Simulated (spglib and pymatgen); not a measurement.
Space group Pm-3m (No. 221); a = b = c = 4.854 Å, α = β = γ = 90.00°

```json
[
 {"atom": "Y", "site": "3c", "symmetry": "4/mm.m", "x": "0.0000", "y": "0.5000", "z": "0.5000"},
 {"atom": "Ga", "site": "1a", "symmetry": "m-3m", "x": "0.0000", "y": "0.0000", "z": "0.0000"},
 {"atom": "C", "site": "1b", "symmetry": "m-3m", "x": "0.5000", "y": "0.5000", "z": "0.5000"}
]
```

Task: List the strongest reflections for Mo Kα radiation (λ = 0.71073 Å).

Result: Simulated powder pattern, Mo Kα, λ = 0.71073 Å (kinematic, ideal powder, no thermal factors, no anomalous dispersion; the 30 strongest lines at most, above 1 %, up to 2θ = 45°):

| 2θ (°) | I/Imax (%) | hkl |
|---|---|---|
| 8.40 | 2.3 | (100) |
| 14.57 | 100 | (111) |
| 16.84 | 58 | (200) |
| 23.90 | 44 | (220) |
| 28.10 | 49 | (311) |
| 29.38 | 15 | (222) |
| 34.05 | 7.2 | (400) |
| 37.22 | 20 | (331) |
| 38.22 | 20 | (420) |
| 42.03 | 14 | (422) |
| 44.72 | 14 | (511)+(333) |

Coordinates from mp-10601 of the Materials Project (computed, not measured). By spglib and pymatgen, symprec 0.01 Å.
